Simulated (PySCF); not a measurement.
Gas-phase reaction: B2H6 + N2 = 2 HBNH + 2 H

Computed with PySCF and rigid-rotor harmonic-oscillator thermochemistry at 1 bar. † marks an energy on the PBE0/def2-TZVP geometry and frequencies; other levels use their own. 6-31G* has spherical d functions here. Open shells (unrestricted): H (multiplicity 2); the rest are closed-shell singlets. B3LYP is the form with VWN-RPA correlation. HBNH: computed as isolated molecules; such fragments, hydroxides, amides, oligomers or adducts are transient or little studied in the gas.

| level | ΔH°(298 K), kJ |
|---|---|
| B3LYP/6-31G* | ? |
| HF/6-31G* | 424 |
| M06-2X/def2-TZVP† | 486 |
| r2SCAN/def2-TZVP† | 489 |
| LDA/def2-TZVP† | ? |

Question: What belongs in the gaps?

Answer: 
- B3LYP/6-31G*, ΔH°(298 K), kJ: 510
- LDA/def2-TZVP†, ΔH°(298 K), kJ: 506
